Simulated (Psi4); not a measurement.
A dimer, F2 ··· Br- (SMILES FF and [Br-]) (charge -1), singlet; the first 2 atoms form monomer A.

```
3

F      0.6982     0.0000     0.0000
F     -0.6982     0.0000     0.0000
Br     3.1442     2.2856    -3.9613
```

What interaction energy does SAPT0/jun-cc-pVDZ, frozen core in Psi4 give, and which attractive term is the largest?

Total -0.16 kcal/mol: electrostatics 0.01, exchange 0.03, induction -0.16, dispersion -0.04. The most attractive term is induction.
